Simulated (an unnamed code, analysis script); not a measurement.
Records of electronic-structure calculations. Some values are withheld and marked by numbers in brackets.

**FeO (Wuestite): spin spirals and exchange**

It takes space group Fm-3m (No. 225, cubic). Conventional cell: a = 4.311 Å, b = 4.311 Å, c = 4.311 Å, α = 90.00°, β = 90.00°, γ = 90.00°. Nearest to Fe lie 6 O at 2.16 Å. Nearest to O lie 6 Fe at 2.16 Å. Farther neighbours and most contacts between anions are not listed.

```
method                   : LDA, PAW set soft_1 (files made for PBE); spin spirals by the generalised Bloch theorem, no spin–orbit coupling (and 2 further levels or steps)
program                  : the unnamed code and analysis script 1
settings of one run      : cutoff 420 eV, 16×16×16 k-mesh, Fermi-Dirac occupations, smearing width 0.1 eV, cone angle 90 °, wavevectors 11, starting moments 3.4 0 μB
notes                    : The database entry behind the starting cell differs from later determinations by our own check (inexact against later determinations). The fit misses by 0.083 % of the energy range, so the shells describe the path well, though few points can’t fix distant couplings. Without a U, semilocal functionals delocalise the d or f electrons of such compounds, which shrinks moments, overestimates superexchange, narrows or closes the gap and can change the order. In doubt: the program’s search for lower states was switched off, so a lower magnetic state than those reached may exist.
lowest point of the path : [1]
highest point            : 211 meV a magnetic atom
J of the nearest shell   : 14.1 meV
mean-field temperature   : 654 K
```

**Question.** What are the withheld values?

[1] lowest point of the path (FeO (Wuestite)): q = (0.25, 0.25, 0.25), -14.7 meV a magnetic atom from q = 0. The state at q = (0.25, 0.25, 0.25) lies 14.7 meV a magnetic atom below the ferromagnetic start, so that start is not the lowest state.

Measured cost of this study's runs, whether or not they are used above (unnamed code, FeO, 2 atoms, cutoff 420 eV), on shared hosts:

| run | level | k-mesh | hardware | runs | wall time |
| --- | --- | --- | --- | --- | --- |
| SCF | LDA, spin-polarised | 13×13×13 | 2 threads of Intel Xeon Platinum 8375C at 2.90GHz (Ice Lake) | 1 | 1.6 s |
| SCF, from a saved state | LDA, spin-polarised | 15×15×15 | 2 threads of Intel Xeon Platinum 8375C at 2.90GHz (Ice Lake) | 1 | 1.1 s |
| SCF, from a saved state | LDA, spin spiral | 16×16×16 | 1 thread of Intel Xeon Platinum 8375C at 2.90GHz (Ice Lake) | 11 | 7.7 s to 3 min each |

Each time is that of one step. Some steps read the files of earlier runs, which need not all be listed here.

[Logs and program files are shortened in this print: banners, set-up blocks, solver, clock and traceback lines can be left out without a mark of their own.]

[Logs are printed without paths, hosts, clocks, repeated set-up lines and the standing remarks that a program may print on its own settings, such as how far it seeks lower states.]

[Hosts, paths, dates, database ids (printed as entryN), source tags and the programs' standing remarks are cut or masked in the printed files.]
